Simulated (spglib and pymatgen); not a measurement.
This cell was written in a non-standard basis with a shifted origin.

```
Ho(AlC)3
1.0
    1.70430     2.95193    17.20542
    0.00000     0.00000    17.20542
    1.70430    -2.95193    17.20542
Al C Ho
6 6 2
Direct
  0.44789   0.45758   0.66027
  0.78122   0.72508   0.32694
  0.44789   0.84133   0.66027
  0.78122   0.95758   0.32694
  0.78122   0.34133   0.32694
  0.44789   0.22508   0.66027
  0.78122   0.84133   0.32694
  0.78122   0.18408   0.32694
  0.44789   0.34133   0.66027
  0.44789   0.99858   0.66027
  0.44789   0.68408   0.66027
  0.78122   0.49858   0.32694
  0.11455   0.59133   0.99361
  0.11455   0.09133   0.99361
```

Reduce this cell to its standard setting and name the space group.

Hexagonal, point group 6/mmm, Pearson symbol hP14; the primitive cell holds 14 atoms. Sites, in one of the equivalent choices of origin:

Space group P6₃/mmc (No. 194); a = 3.409 Å, b = 3.409 Å, c = 17.205 Å, α = 90.00°, β = 90.00°, γ = 120.00°

```json
[
 {"atom": "Ho", "site": "2a", "symmetry": "-3m.", "x": "0.0000", "y": "0.0000", "z": "0.0000"},
 {"atom": "Al", "site": "4f", "symmetry": "3m.", "x": "0.3333", "y": "0.6667", "z": "0.1338"},
 {"atom": "Al", "site": "2d", "symmetry": "-6m2", "x": "0.6667", "y": "0.3333", "z": "0.2500"},
 {"atom": "C", "site": "4f", "symmetry": "3m.", "x": "0.6667", "y": "0.3333", "z": "0.0928"},
 {"atom": "C", "site": "2c", "symmetry": "-6m2", "x": "0.3333", "y": "0.6667", "z": "0.2500"}
]
```

Structure: Materials Project mp-973634, relaxed with DFT. (spglib and pymatgen; tolerance 0.01 Å.)
